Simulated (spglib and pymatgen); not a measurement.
Consider the following.

```cif
data_Ba6Ir2Na2O18Ru2
_chemical_formula_sum 'Na2 Ba6 Ru2 Ir2 O18'
_space_group_name_H-M_alt 'P 1'
_space_group_IT_number 1
_cell_length_a 5.97717
_cell_length_b 5.97717
_cell_length_c 14.48764
_cell_angle_alpha 90.000
_cell_angle_beta 90.000
_cell_angle_gamma 120.000
loop_
_space_group_symop_operation_xyz
  'x, y, z'
loop_
_atom_site_label
_atom_site_type_symbol
_atom_site_fract_x
_atom_site_fract_y
_atom_site_fract_z
_atom_site_occupancy
Na1 Na 0.00000 0.00000 0.00000 1
Na2 Na 0.00000 0.00000 0.50000 1
Ba1 Ba 0.00000 0.00000 0.24960 1
Ba2 Ba 0.00000 0.00000 0.74960 1
Ba3 Ba 0.33333 0.66667 0.91240 1
Ba4 Ba 0.66667 0.33333 0.41240 1
Ba5 Ba 0.66667 0.33333 0.08930 1
Ba6 Ba 0.33333 0.66667 0.58930 1
Ru1 Ru 0.66667 0.33333 0.83900 1
Ru2 Ru 0.33333 0.66667 0.33900 1
Ir1 Ir 0.33333 0.66667 0.16500 1
Ir2 Ir 0.66667 0.33333 0.66500 1
O1 O 0.64040 0.82020 0.40860 1
O2 O 0.82020 0.64040 0.90860 1
O3 O 0.17980 0.82020 0.40860 1
O4 O 0.35960 0.17980 0.90860 1
O5 O 0.17980 0.35960 0.40860 1
O6 O 0.82020 0.17980 0.90860 1
O7 O 0.36040 0.18020 0.59110 1
O8 O 0.18020 0.36040 0.09110 1
O9 O 0.81980 0.18020 0.59110 1
O10 O 0.63960 0.81980 0.09110 1
O11 O 0.81980 0.63960 0.59110 1
O12 O 0.18020 0.81980 0.09110 1
O13 O 0.01630 0.50815 0.24850 1
O14 O 0.50815 0.01630 0.74850 1
O15 O 0.49185 0.50815 0.24850 1
O16 O 0.98370 0.49185 0.74850 1
O17 O 0.49185 0.98370 0.24850 1
O18 O 0.50815 0.49185 0.74850 1
```

**Question.** Find the space group, the conventional cell and the occupied Wyckoff positions.

**Answer.** Hexagonal, point group 6mm, Pearson symbol hP30; the primitive cell holds 30 atoms. Sites, in one of the equivalent choices of origin:

Space group P6₃mc (No. 186); a = b = 5.977 Å, c = 14.488 Å, α = β = 90.00°, γ = 120.00°

```json
[
 {"atom": "Na", "site": "2a", "symmetry": "3m.", "x": "0.0000", "y": "0.0000", "z": "0.0000"},
 {"atom": "Ba", "site": "2a", "symmetry": "3m.", "x": "0.0000", "y": "0.0000", "z": "0.2496"},
 {"atom": "Ba", "site": "2b", "symmetry": "3m.", "x": "0.6667", "y": "0.3333", "z": "0.4124"},
 {"atom": "Ba", "site": "2b", "symmetry": "3m.", "x": "0.6667", "y": "0.3333", "z": "0.0893"},
 {"atom": "Ru", "site": "2b", "symmetry": "3m.", "x": "0.3333", "y": "0.6667", "z": "0.3390"},
 {"atom": "Ir", "site": "2b", "symmetry": "3m.", "x": "0.3333", "y": "0.6667", "z": "0.1650"},
 {"atom": "O", "site": "6c", "symmetry": ".m.", "x": "0.1798", "y": "0.3596", "z": "0.4086"},
 {"atom": "O", "site": "6c", "symmetry": ".m.", "x": "0.1802", "y": "0.3604", "z": "0.0911"},
 {"atom": "O", "site": "6c", "symmetry": ".m.", "x": "0.0163", "y": "0.5081", "z": "0.2485"}
]
```

Structure: Materials Project mp-1228273, relaxed with DFT. (spglib and pymatgen; tolerance 0.01 Å.)
